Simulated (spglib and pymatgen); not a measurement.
**HfTaFe$_{4}$ in P-3m1**

Space group P-3m1 (No. 164); a = 4.865 Å, b = 4.865 Å, c = 7.946 Å, α = 90.00°, β = 90.00°, γ = 120.00°

```tsv
atom	site	symmetry	x	y	z
Hf	2d	3m.	0.6667	0.3333	0.4346
Ta	2d	3m.	0.6667	0.3333	0.0589
Fe	1b	-3m.	0.0000	0.0000	0.5000
Fe	1a	-3m.	0.0000	0.0000	0.0000
Fe	6i	.m.	0.1682	0.3364	0.2453
```

**Question.** Expand the sites to the full conventional cell.

**Answer.** 12 atoms, in fractional coordinates:

```tsv
atom	x	y	z
Hf	0.3333	0.6667	0.5654
Hf	0.6667	0.3333	0.4346
Ta	0.3333	0.6667	0.9411
Ta	0.6667	0.3333	0.0589
Fe	0.0000	0.0000	0.5000
Fe	0.0000	0.0000	0.0000
Fe	0.1682	0.3364	0.2453
Fe	0.1682	0.8318	0.2453
Fe	0.3364	0.1682	0.7547
Fe	0.6636	0.8318	0.2453
Fe	0.8318	0.1682	0.7547
Fe	0.8318	0.6636	0.7547
```

Coordinates from mp-1224427 of the Materials Project (computed, not measured). (spglib and pymatgen; tolerance 0.01 Å.)
